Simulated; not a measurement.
Spin states of H2Ti (SMILES [TiH2]), each relaxed at B3LYP-D3(BJ)/def2-TZVP; lowest solutions found, singlets restricted, no spin–orbit coupling, no relativity up to Kr.
Multiplicity 3 (charge 0, multiplicity 3):
```xyz
3

Ti     0.31062     0.08929     0.43831
H      0.06583    -1.53741    -0.17833
H     -0.40961     1.49550    -0.33040
```
Multiplicity 1 (charge 0, multiplicity 1):
```xyz
3

Ti     0.34937     0.09800     0.49391
H      0.02735    -1.42141    -0.21249
H     -0.40989     1.37079    -0.35185
```

Programs: an electronic-structure code (Gaussian basis) for Hartree–Fock, density functionals and correlated methods. Values without a source in brackets are computed.

The energy of multiplicity 1 less that of multiplicity 3 (kcal/mol) and the share of exact exchange:

```csv
functional,exact exchange (%),value
PBE/def2-TZVPP,0,26.19
PBE0/def2-TZVPP,25,31.32
BLYP/def2-TZVPP,0,23.57
B3LYP/def2-TZVPP,20,27.24
BHLYP/def2-TZVPP,50,33.94
r2SCAN/def2-TZVPP,0,33.61
r2SCANh/def2-TZVPP,10,35.00
```

Take the value as linear in the share of exact exchange along PBE and PBE0. Give the slope, say whether the sign turns, and set the other functionals against that line.


Slope: (31.32 − (26.19))/2.5 = 2.05 kcal/mol for each 10 %. The line keeps its sign from 0 to 100 %. At 50 % it gives 36.5 kcal/mol. The LYP pair gives (33.94 − (23.57))/5 = 2.07 for each 10 %. BHLYP, at 50 %, lies -2.5 from the PBE line. B3LYP, at 20 %, lies -3.1 from the PBE line. r2SCAN, with none, stands 7.4 from PBE. The r2SCAN pair gives 1.38 for 10 %.

The program is a quantum-chemistry and plane-wave code.
